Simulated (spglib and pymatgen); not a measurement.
Simulated powder pattern, Cu Kα, λ = 1.54184 Å (kinematic, ideal powder, no thermal factors, no anomalous dispersion; the 14 strongest lines at most, above 1 %, up to 2θ = 90°):

```
2θ (°)  I/Imax (%)
------  ----------
13.55           61
27.29          8.4
28.48          9.1
29.58           27
33.63          100
43.07           20
46.83           32
49.75           34
51.80           11
59.47           12
61.40           17
70.71          9.1
78.41          9.9
82.82           14
```

### Question
Pick the candidate that matches the pattern.
A) NiO, Fm-3m (No. 225), a = b = c = 4.1863 Å, α = β = γ = 90.00°
B) Ni2Ge, P6₃/mmc (No. 194), a = b = 3.9798 Å, c = 5.0239 Å, α = β = 90.00°, γ = 120.00°
C) SiNi2, P6₃/mmc (No. 194), a = b = 3.8726 Å, c = 4.9162 Å, α = β = 90.00°, γ = 120.00°
D) NiBr2, R-3m, hexagonal axes (No. 166), a = b = 3.6657 Å, c = 19.6073 Å, α = β = 90.00°, γ = 120.00°

### Answer
D, NiBr2, R-3m, hexagonal axes (No. 166), a = b = 3.6657 Å, c = 19.6073 Å, α = β = 90.00°, γ = 120.00°

Other candidates: NiO, DFT-relaxed, Materials Project mp-19009; Ni2Ge, DFT-relaxed, Materials Project mp-1594; SiNi2, DFT-relaxed, Materials Project mp-507.

Coordinates from mp-27637 of the Materials Project (computed, not measured). Worked out with spglib and pymatgen to 0.01 Å.
